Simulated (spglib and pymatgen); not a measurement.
```cif
data_MoS8W3
_chemical_formula_sum 'Mo1 W3 S8'
_space_group_name_H-M_alt 'P3m1'
_space_group_IT_number 156
_space_group_name_Hall 'P 3 -2"'
_cell_length_a 3.18463
_cell_length_b 3.18463
_cell_length_c 34.70023
_cell_angle_alpha 90.000
_cell_angle_beta 90.000
_cell_angle_gamma 120.000
loop_
_atom_site_label
_atom_site_type_symbol
_atom_site_symmetry_multiplicity
_atom_site_Wyckoff_symbol
_atom_site_fract_x
_atom_site_fract_y
_atom_site_fract_z
_atom_site_occupancy
Mo1 Mo 1 a 0.00000 0.00000 0.28160 1
W1 W 1 c 0.66667 0.33333 0.09400 1
W2 W 1 c 0.66667 0.33333 0.46990 1
W3 W 1 a 0.00000 0.00000 0.65740 1
S1 S 1 c 0.66667 0.33333 0.32630 1
S2 S 1 c 0.66667 0.33333 0.70230 1
S3 S 1 a 0.00000 0.00000 0.04910 1
S4 S 1 a 0.00000 0.00000 0.42500 1
S5 S 1 a 0.00000 0.00000 0.13900 1
S6 S 1 a 0.00000 0.00000 0.51480 1
S7 S 1 c 0.66667 0.33333 0.23690 1
S8 S 1 c 0.66667 0.33333 0.61240 1
```

**Question.** Which lines does a powder of this crystal give with Cu Kα radiation (λ = 1.54184 Å)?

**Answer.** Simulated powder pattern, Cu Kα, λ = 1.54184 Å (kinematic, ideal powder, no thermal factors, no anomalous dispersion; the 30 strongest lines at most, above 1 %, up to 2θ = 90°):

```json
[
 {"2θ (°)": "2.55", "d (Å)": "34.700", "I/Imax (%)": "100", "hkl": "(0001)"},
 {"2θ (°)": "5.09", "d (Å)": "17.350", "I/Imax (%)": "34", "hkl": "(0002)"},
 {"2θ (°)": "7.64", "d (Å)": "11.567", "I/Imax (%)": "6.2", "hkl": "(0003)"},
 {"2θ (°)": "12.76", "d (Å)": "6.940", "I/Imax (%)": "21", "hkl": "(0005)"},
 {"2θ (°)": "15.32", "d (Å)": "5.783", "I/Imax (%)": "4.9", "hkl": "(0006)"},
 {"2θ (°)": "32.46", "d (Å)": "2.758", "I/Imax (%)": "3.8", "hkl": "(1 0 -1 0)"},
 {"2θ (°)": "32.57", "d (Å)": "2.749", "I/Imax (%)": "1.3", "hkl": "(0 1 -1 1)+(1 0 -1 1)"},
 {"2θ (°)": "32.88", "d (Å)": "2.724", "I/Imax (%)": "2.5", "hkl": "(0 1 -1 2)+(1 0 -1 2)"},
 {"2θ (°)": "33.40", "d (Å)": "2.683", "I/Imax (%)": "4.7", "hkl": "(1 0 -1 3)+(0 1 -1 3)"},
 {"2θ (°)": "35.01", "d (Å)": "2.563", "I/Imax (%)": "3.4", "hkl": "(1 0 -1 5)+(0 1 -1 5)"},
 {"2θ (°)": "36.08", "d (Å)": "2.489", "I/Imax (%)": "2.2", "hkl": "(0 1 -1 6)+(1 0 -1 6)"},
 {"2θ (°)": "37.31", "d (Å)": "2.410", "I/Imax (%)": "1.1", "hkl": "(0 1 -1 7)+(1 0 -1 7)"},
 {"2θ (°)": "38.69", "d (Å)": "2.327", "I/Imax (%)": "11", "hkl": "(1 0 -1 8)+(0 1 -1 8)"},
 {"2θ (°)": "41.64", "d (Å)": "2.169", "I/Imax (%)": "1.1", "hkl": "(0 0 0 16)"},
 {"2θ (°)": "41.84", "d (Å)": "2.159", "I/Imax (%)": "1.6", "hkl": "(1 0 -1 10)+(0 1 -1 10)"},
 {"2θ (°)": "43.59", "d (Å)": "2.076", "I/Imax (%)": "1.0", "hkl": "(0 1 -1 11)+(1 0 -1 11)"},
 {"2θ (°)": "47.40", "d (Å)": "1.918", "I/Imax (%)": "5.9", "hkl": "(0 1 -1 13)+(1 0 -1 13)"},
 {"2θ (°)": "49.44", "d (Å)": "1.844", "I/Imax (%)": "2.1", "hkl": "(1 0 -1 14)+(0 1 -1 14)"},
 {"2θ (°)": "57.91", "d (Å)": "1.592", "I/Imax (%)": "2.8", "hkl": "(1 1 -2 0)"},
 {"2θ (°)": "59.57", "d (Å)": "1.552", "I/Imax (%)": "2.5", "hkl": "(1 1 -2 5)"},
 {"2θ (°)": "68.53", "d (Å)": "1.369", "I/Imax (%)": "1.1", "hkl": "(0 2 -2 3)+(0 1 -1 22)"},
 {"2θ (°)": "71.84", "d (Å)": "1.314", "I/Imax (%)": "1.8", "hkl": "(0 2 -2 8)+(2 0 -2 8)"},
 {"2θ (°)": "73.83", "d (Å)": "1.284", "I/Imax (%)": "1.3", "hkl": "(1 1 -2 16)"},
 {"2θ (°)": "77.99", "d (Å)": "1.225", "I/Imax (%)": "1.4", "hkl": "(2 0 -2 13)+(0 2 -2 13)"},
 {"2θ (°)": "84.50", "d (Å)": "1.147", "I/Imax (%)": "1.6", "hkl": "(1 1 -2 21)"}
]
```

Structure: Materials Project mp-1029246, relaxed with DFT. Analysis: spglib and pymatgen, 0.01 Å.
